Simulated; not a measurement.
Computed with PBE (plane waves, PAW).

Input of a path-integral MD segment:

Input for a build of the program from before 0.2:
```yaml
crystal:
  lattice:
    - [9.286992, 0.0, 0.0]
    - [0.0, 9.286992, 0.0]
    - [0.0, 0.0, 8.891448]
  atoms:
    - { symbol: Ti, position_ang: [0.04421758, -0.01043745, -0.06369475] }
    - { symbol: Ti, position_ang: [2.25206993, 2.40064433, 1.39074948] }
    - { symbol: O, position_ang: [1.39141933, 1.36991231, 0.04957461] }
    - { symbol: O, position_ang: [0.87360926, 3.71869627, 1.45545681] }
    - { symbol: O, position_ang: [3.79337765, 0.79829542, 1.45195917] }
    - { symbol: O, position_ang: [3.19837025, 3.27073573, -0.0596681] }
    - { symbol: Ti, position_ang: [-0.06722201, -0.26173107, 2.89417435] }
    - { symbol: Ti, position_ang: [2.26187889, 2.12185714, 4.36372198] }
    - { symbol: O, position_ang: [1.4376149, 1.42573717, 2.86338906] }
    - { symbol: O, position_ang: [0.91357554, 3.73883795, 4.42122688] }
    - { symbol: O, position_ang: [3.78367796, 0.8468553, 4.50305549] }
    - { symbol: O, position_ang: [3.12100445, 3.21239108, 2.85154] }
    - { symbol: Ti, position_ang: [-0.12500055, 0.00133937, 5.82500311] }
    - { symbol: Ti, position_ang: [2.32471347, 2.15759402, 7.43299948] }
    - { symbol: O, position_ang: [1.42041796, 1.42756482, 5.91480131] }
    - { symbol: O, position_ang: [1.0120095, 3.75336389, 7.32804942] }
    - { symbol: O, position_ang: [3.71664303, 0.90290258, 7.50006464] }
    - { symbol: O, position_ang: [3.27254622, 3.18049105, 5.76866238] }
    - { symbol: Ti, position_ang: [-0.06675844, 4.61275239, 0.09796214] }
    - { symbol: Ti, position_ang: [2.47642552, 6.69055272, 1.55546189] }
    - { symbol: O, position_ang: [1.42243069, 6.30380134, -0.00656129] }
    - { symbol: O, position_ang: [0.86094247, 8.47849437, 1.47411969] }
    - { symbol: O, position_ang: [3.7965371, 5.29186041, 1.25390448] }
    - { symbol: O, position_ang: [3.32714288, 7.92775542, 0.00357433] }
    - { symbol: Ti, position_ang: [-0.07669326, 4.60018238, 3.11757927] }
    - { symbol: Ti, position_ang: [2.37934554, 7.06338424, 4.60228016] }
    - { symbol: O, position_ang: [1.40247072, 6.007073, 2.91758635] }
    - { symbol: O, position_ang: [1.05738759, 8.43395466, 4.42093633] }
    - { symbol: O, position_ang: [3.73818675, 5.52780594, 4.30044523] }
    - { symbol: O, position_ang: [3.33855186, 7.71669997, 2.97724209] }
    - { symbol: Ti, position_ang: [0.15719075, 4.6462841, 5.9958926] }
    - { symbol: Ti, position_ang: [2.37631734, 7.02401667, 7.47625858] }
    - { symbol: O, position_ang: [1.54503032, 6.07632229, 5.85424481] }
    - { symbol: O, position_ang: [1.14967519, 8.48939316, 7.44065955] }
    - { symbol: O, position_ang: [3.91379869, 5.59887018, 7.2628482] }
    - { symbol: O, position_ang: [3.36592263, 7.95551694, 5.81477414] }
    - { symbol: Ti, position_ang: [4.7089812, 0.02738833, -0.11061878] }
    - { symbol: Ti, position_ang: [7.10476634, 2.21388901, 1.40834748] }
    - { symbol: O, position_ang: [6.17600352, 1.35419287, -0.13403175] }
    - { symbol: O, position_ang: [5.57195701, 3.49914995, 1.2466797] }
    - { symbol: O, position_ang: [8.28259076, 0.81898296, 1.70702905] }
    - { symbol: O, position_ang: [8.0313244, 3.05176838, 0.04019052] }
    - { symbol: Ti, position_ang: [4.61943778, -0.08743248, 2.80916773] }
    - { symbol: Ti, position_ang: [7.04872786, 2.39707676, 4.29439874] }
    - { symbol: O, position_ang: [6.03333419, 1.3697034, 2.9563097] }
    - { symbol: O, position_ang: [5.49893959, 3.78741592, 4.34362516] }
    - { symbol: O, position_ang: [8.58030674, 0.94045164, 4.52147669] }
    - { symbol: O, position_ang: [7.82653732, 3.32266658, 2.89547093] }
    - { symbol: Ti, position_ang: [4.81049915, -0.07924878, 5.77677926] }
    - { symbol: Ti, position_ang: [7.10228301, 2.36369446, 7.2492578] }
    - { symbol: O, position_ang: [6.09719663, 1.4203486, 5.86536132] }
    - { symbol: O, position_ang: [5.80437575, 3.72464224, 7.47422957] }
    - { symbol: O, position_ang: [8.5540361, 0.98224193, 7.29838451] }
    - { symbol: O, position_ang: [7.81611938, 3.33056368, 5.76850282] }
    - { symbol: Ti, position_ang: [4.67999947, 4.61327804, -0.2944663] }
    - { symbol: Ti, position_ang: [7.03353907, 6.94364329, 1.32133115] }
    - { symbol: O, position_ang: [6.22103483, 6.00471905, -0.07316476] }
    - { symbol: O, position_ang: [5.64090708, 8.4038304, 1.51912684] }
    - { symbol: O, position_ang: [8.36940903, 5.57113374, 1.4281149] }
    - { symbol: O, position_ang: [7.88323561, 7.97704025, 0.04959049] }
    - { symbol: Ti, position_ang: [4.71315674, 4.3462305, 2.66383502] }
    - { symbol: Ti, position_ang: [6.79591053, 6.7810789, 4.32962237] }
    - { symbol: O, position_ang: [6.10960805, 5.84189319, 2.79572349] }
    - { symbol: O, position_ang: [5.61420768, 8.29321292, 4.36466997] }
    - { symbol: O, position_ang: [8.3664555, 5.63141725, 4.31398948] }
    - { symbol: O, position_ang: [7.79074372, 7.76471976, 3.13559862] }
    - { symbol: Ti, position_ang: [4.43818237, 4.71824463, 5.71156175] }
    - { symbol: Ti, position_ang: [6.95649202, 6.91414407, 7.24438621] }
    - { symbol: O, position_ang: [6.00041382, 5.92599414, 5.97207541] }
    - { symbol: O, position_ang: [5.69994883, 8.42456333, 7.32458447] }
    - { symbol: O, position_ang: [8.52408142, 5.4181728, 7.38717697] }
    - { symbol: O, position_ang: [8.12538393, 7.73746761, 5.97174477] }
kpoints:
  mp_grid: { grid: [1, 1, 1] }
basis:
  ecutwfc: 420
  ecutrho_ratio: 4
  xc_grid: 2
hamiltonian:
  xc: pbe
  pseudopotentials: { kind: paw }
scf:
  occupations: { method: fermi_dirac, width: 0.0517 }
  n_bands: 302
  lower_state_search: "off"
md:
  timestep: 1.0
  n_steps: 210
  ensemble: nvt_langevin
  temperature: 600.0
  friction: 0.0258
  initial_velocities: maxwell_boltzmann
  seed: 345497
  beads: auto
  quantum_up_to: 860.0
output:
  stress: true
```

Lines of its output, one a step:

```
5 beads hold the quantum spread of springs up to 860 cm⁻¹ to 0.56 % (root mean square; 1.3 % at the most)
md step     0: t =     0.00 fs  T =   591.7 K  F+E_penalty+E_count = -87321.90010644 eV  E_kin = 5.506476 eV  of the centre of 5 beads  E_kin of the nuclei = 5.584032 eV  beads 0.0000 Å about it  conserved = -87294.80957236 eV  P_inst = 5.3594 GPa  (11 SCF ite…
md step     1: t =     1.00 fs  T =   620.4 K  F+E_penalty+E_count = -87321.93202799 eV  E_kin = 5.773542 eV  of the centre of 5 beads  E_kin of the nuclei = 5.598222 eV  beads 0.0054 Å about it  conserved = -87294.81015569 eV  P_inst = 5.2427 GPa  (47 SCF ite…
md step     2: t =     2.00 fs  T =   626.5 K  F+E_penalty+E_count = -87321.93812915 eV  E_kin = 5.830423 eV  of the centre of 5 beads  E_kin of the nuclei = 5.636647 eV  beads 0.0103 Å about it  conserved = -87294.80972505 eV  P_inst = 5.1276 GPa  (49 SCF ite…
md step     3: t =     3.00 fs  T =   630.9 K  F+E_penalty+E_count = -87321.94066237 eV  E_kin = 5.871840 eV  of the centre of 5 beads  E_kin of the nuclei = 5.689196 eV  beads 0.0146 Å about it  conserved = -87294.80968982 eV  P_inst = 5.0120 GPa  (49 SCF ite…
md step     4: t =     4.00 fs  T =   632.9 K  F+E_penalty+E_count = -87321.94763957 eV  E_kin = 5.889898 eV  of the centre of 5 beads  E_kin of the nuclei = 5.746602 eV  beads 0.0182 Å about it  conserved = -87294.80945938 eV  P_inst = 4.8937 GPa  (50 SCF ite…
md step     5: t =     5.00 fs  T =   653.0 K  F+E_penalty+E_count = -87321.94907522 eV  E_kin = 6.076971 eV  of the centre of 5 beads  E_kin of the nuclei = 5.800642 eV  beads 0.0212 Å about it  conserved = -87294.80949462 eV  P_inst = 4.7859 GPa  (50 SCF ite…
md step     6: t =     6.00 fs  T =   654.7 K  F+E_penalty+E_count = -87321.95717273 eV  E_kin = 6.093451 eV  of the centre of 5 beads  E_kin of the nuclei = 5.846569 eV  beads 0.0235 Å about it  conserved = -87294.80941015 eV  P_inst = 4.6919 GPa  (50 SCF ite…
md step     7: t =     7.00 fs  T =   655.0 K  F+E_penalty+E_count = -87321.98290260 eV  E_kin = 6.095562 eV  of the centre of 5 beads  E_kin of the nuclei = 5.882086 eV  beads 0.0253 Å about it  conserved = -87294.80908274 eV  P_inst = 4.6042 GPa  (49 SCF ite…
md step     8: t =     8.00 fs  T =   669.4 K  F+E_penalty+E_count = -87322.01610219 eV  E_kin = 6.229533 eV  of the centre of 5 beads  E_kin of the nuclei = 5.907643 eV  beads 0.0265 Å about it  conserved = -87294.80956801 eV  P_inst = 4.5291 GPa  (49 SCF ite…
md step     9: t =     9.00 fs  T =   670.1 K  F+E_penalty+E_count = -87322.04082114 eV  E_kin = 6.236720 eV  of the centre of 5 beads  E_kin of the nuclei = 5.930058 eV  beads 0.0274 Å about it  conserved = -87294.80983905 eV  P_inst = 4.4849 GPa  (49 SCF ite…
md step    10: t =    10.00 fs  T =   664.7 K  F+E_penalty+E_count = -87322.03843294 eV  E_kin = 6.186409 eV  of the centre of 5 beads  E_kin of the nuclei = 5.951860 eV  beads 0.0281 Å about it  conserved = -87294.80934907 eV  P_inst = 4.4805 GPa  (48 SCF ite…
md step    11: t =    11.00 fs  T =   667.9 K  F+E_penalty+E_count = -87322.01119826 eV  E_kin = 6.216095 eV  of the centre of 5 beads  E_kin of the nuclei = 5.969204 eV  beads 0.0286 Å about it  conserved = -87294.81013736 eV  P_inst = 4.5067 GPa  (49 SCF ite…
md step    12: t =    12.00 fs  T =   678.9 K  F+E_penalty+E_count = -87321.96507822 eV  E_kin = 6.317997 eV  of the centre of 5 beads  E_kin of the nuclei = 5.986959 eV  beads 0.0289 Å about it  conserved = -87294.81074100 eV  P_inst = 4.5540 GPa  (49 SCF ite…
md step    13: t =    13.00 fs  T =   660.6 K  F+E_penalty+E_count = -87321.89803899 eV  E_kin = 6.148052 eV  of the centre of 5 beads  E_kin of the nuclei = 6.002307 eV  beads 0.0293 Å about it  conserved = -87294.81060907 eV  P_inst = 4.6257 GPa  (50 SCF ite…
md step    14: t =    14.00 fs  T =   623.7 K  F+E_penalty+E_count = -87321.81775569 eV  E_kin = 5.804701 eV  of the centre of 5 beads  E_kin of the nuclei = 6.014036 eV  beads 0.0296 Å about it  conserved = -87294.81026802 eV  P_inst = 4.7277 GPa  (50 SCF ite…
md step    15: t =    15.00 fs  T =   608.2 K  F+E_penalty+E_count = -87321.72053377 eV  E_kin = 5.660629 eV  of the centre of 5 beads  E_kin of the nuclei = 6.028396 eV  beads 0.0301 Å about it  conserved = -87294.80995007 eV  P_inst = 4.8581 GPa  (50 SCF ite…
md step    16: t =    16.00 fs  T =   593.1 K  F+E_penalty+E_count = -87321.60290616 eV  E_kin = 5.520265 eV  of the centre of 5 beads  E_kin of the nuclei = 6.043716 eV  beads 0.0306 Å about it  conserved = -87294.80943759 eV  P_inst = 5.0137 GPa  (50 SCF ite…
md step    17: t =    17.00 fs  T =   594.7 K  F+E_penalty+E_count = -87321.48462444 eV  E_kin = 5.534386 eV  of the centre of 5 beads  E_kin of the nuclei = 6.054284 eV  beads 0.0309 Å about it  conserved = -87294.80959768 eV  P_inst = 5.1806 GPa  (50 SCF ite…
md step    18: t =    18.00 fs  T =   557.2 K  F+E_penalty+E_count = -87321.36676901 eV  E_kin = 5.185607 eV  of the centre of 5 beads  E_kin of the nuclei = 6.063924 eV  beads 0.0312 Å about it  conserved = -87294.80846716 eV  P_inst = 5.3542 GPa  (50 SCF ite…
md step    19: t =    19.00 fs  T =   572.4 K  F+E_penalty+E_count = -87321.26536383 eV  E_kin = 5.327571 eV  of the centre of 5 beads  E_kin of the nuclei = 6.072031 eV  beads 0.0313 Å about it  conserved = -87294.80855797 eV  P_inst = 5.5271 GPa  (49 SCF ite…
md step    20: t =    20.00 fs  T =   541.5 K  F+E_penalty+E_count = -87321.19251362 eV  E_kin = 5.039237 eV  of the centre of 5 beads  E_kin of the nuclei = 6.075073 eV  beads 0.0314 Å about it  conserved = -87294.80856424 eV  P_inst = 5.6957 GPa  (49 SCF ite…
md step    21: t =    21.00 fs  T =   528.2 K  F+E_penalty+E_count = -87321.13248200 eV  E_kin = 4.916214 eV  of the centre of 5 beads  E_kin of the nuclei = 6.074149 eV  beads 0.0314 Å about it  conserved = -87294.80895605 eV  P_inst = 5.8650 GPa  (49 SCF ite…
md step    22: t =    22.00 fs  T =   527.6 K  F+E_penalty+E_count = -87321.07851722 eV  E_kin = 4.910294 eV  of the centre of 5 beads  E_kin of the nuclei = 6.071008 eV  beads 0.0313 Å about it  conserved = -87294.80979315 eV  P_inst = 6.0361 GPa  (50 SCF ite…
md step    23: t =    23.00 fs  T =   530.2 K  F+E_penalty+E_count = -87321.03329641 eV  E_kin = 4.934697 eV  of the centre of 5 beads  E_kin of the nuclei = 6.073631 eV  beads 0.0312 Å about it  conserved = -87294.80965218 eV  P_inst = 6.2128 GPa  (50 SCF ite…
md step    24: t =    24.00 fs  T =   519.4 K  F+E_penalty+E_count = -87320.99945705 eV  E_kin = 4.834247 eV  of the centre of 5 beads  E_kin of the nuclei = 6.077309 eV  beads 0.0312 Å about it  conserved = -87294.80877917 eV  P_inst = 6.3820 GPa  (50 SCF ite…
md step    25: t =    25.00 fs  T =   509.1 K  F+E_penalty+E_count = -87320.97605583 eV  E_kin = 4.737726 eV  of the centre of 5 beads  E_kin of the nuclei = 6.081363 eV  beads 0.0312 Å about it  conserved = -87294.80830296 eV  P_inst = 6.5446 GPa  (50 SCF ite…
md step    26: t =    26.00 fs  T =   549.7 K  F+E_penalty+E_count = -87320.96136010 eV  E_kin = 5.115885 eV  of the centre of 5 beads  E_kin of the nuclei = 6.084895 eV  beads 0.0311 Å about it  conserved = -87294.80941170 eV  P_inst = 6.6966 GPa  (50 SCF ite…
md step    27: t =    27.00 fs  T =   544.4 K  F+E_penalty+E_count = -87320.93633646 eV  E_kin = 5.066367 eV  of the centre of 5 beads  E_kin of the nuclei = 6.080701 eV  beads 0.0311 Å about it  conserved = -87294.80942837 eV  P_inst = 6.8341 GPa  (50 SCF ite…
md step    28: t =    28.00 fs  T =   552.5 K  F+E_penalty+E_count = -87320.91349815 eV  E_kin = 5.141642 eV  of the centre of 5 beads  E_kin of the nuclei = 6.071317 eV  beads 0.0310 Å about it  conserved = -87294.80877652 eV  P_inst = 6.9471 GPa  (50 SCF ite…
md step    29: t =    29.00 fs  T =   570.3 K  F+E_penalty+E_count = -87320.91060387 eV  E_kin = 5.307283 eV  of the centre of 5 beads  E_kin of the nuclei = 6.058497 eV  beads 0.0307 Å about it  conserved = -87294.80916925 eV  P_inst = 7.0270 GPa  (49 SCF ite…
md step    30: t =    30.00 fs  T =   589.0 K  F+E_penalty+E_count = -87320.90692102 eV  E_kin = 5.481915 eV  of the centre of 5 beads  E_kin of the nuclei = 6.046901 eV  beads 0.0305 Å about it  conserved = -87294.80938775 eV  P_inst = 7.0976 GPa  (49 SCF ite…
md step    31: t =    31.00 fs  T =   589.7 K  F+E_penalty+E_count = -87320.90984422 eV  E_kin = 5.487916 eV  of the centre of 5 beads  E_kin of the nuclei = 6.037790 eV  beads 0.0304 Å about it  conserved = -87294.80956333 eV  P_inst = 7.1355 GPa  (48 SCF ite…
md step    32: t =    32.00 fs  T =   580.4 K  F+E_penalty+E_count = -87320.93851422 eV  E_kin = 5.401835 eV  of the centre of 5 beads  E_kin of the nuclei = 6.027751 eV  beads 0.0302 Å about it  conserved = -87294.81004726 eV  P_inst = 7.1299 GPa  (49 SCF ite…
md step    33: t =    33.00 fs  T =   570.5 K  F+E_penalty+E_count = -87320.97841995 eV  E_kin = 5.309551 eV  of the centre of 5 beads  E_kin of the nuclei = 6.025325 eV  beads 0.0300 Å about it  conserved = -87294.80926152 eV  P_inst = 7.1026 GPa  (49 SCF ite…
md step    34: t =
```
